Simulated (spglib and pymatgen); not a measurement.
```cif
data_Co8Re8Zr8
_chemical_formula_sum 'Zr8 Co8 Re8'
_space_group_name_H-M_alt 'Amm2'
_space_group_IT_number 38
_space_group_name_Hall 'A 2 -2'
_cell_length_a 8.39864
_cell_length_b 5.12244
_cell_length_c 8.83764
_cell_angle_alpha 90.000
_cell_angle_beta 90.000
_cell_angle_gamma 90.000
loop_
_atom_site_label
_atom_site_type_symbol
_atom_site_symmetry_multiplicity
_atom_site_Wyckoff_symbol
_atom_site_fract_x
_atom_site_fract_y
_atom_site_fract_z
_atom_site_occupancy
Zr1 Zr 4 c 0.32158 0.00000 0.33035 1
Zr2 Zr 4 c 0.19258 0.00000 0.66462 1
Co1 Co 4 c 0.26154 0.00000 0.00084 1
Co2 Co 4 e 0.50000 0.25260 0.08816 1
Re1 Re 2 b 0.50000 0.50000 0.33224 1
Re2 Re 4 d 0.00000 0.24876 0.41573 1
Re3 Re 2 a 0.00000 0.00000 0.16840 1
```

Do the factor-group analysis of the Γ-point phonons.

Point group mm2, 12 atoms in the primitive cell, 36 modes. Γ = 12A1 + 5A2 + 10B1 + 9B2. Acoustic: A1 + B1 + B2. IR active: 11A1 + 9B1 + 8B2. Raman active: 11A1 + 5A2 + 9B1 + 8B2. Silent: none. (Labels as in phonopy's character tables, standard setting.)

Which tensor components does the point group allow?


```
Property                                                                                Value
------------------------  -------------------------------------------------------------------
Point group                                                                               mm2
Centre of inversion                                                                        no
Chiral (Sohncke) group                                                                     no
Spontaneous polarisation                                                allowed, components z
Dielectric tensor                                       3 independent; non-zero ε11, ε22, ε33
Piezoelectric tensor                          5 independent; non-zero d15, d24, d31, d32, d33
Elastic tensor            9 independent; non-zero C11, C12, C13, C22, C23, C33, C44, C55, C66
```

(Cartesian frame: a along x, b in the xy plane; Voigt indices.)

Coordinates from mp-1215322 of the Materials Project (computed, not measured). (spglib and pymatgen; tolerance 0.01 Å.)
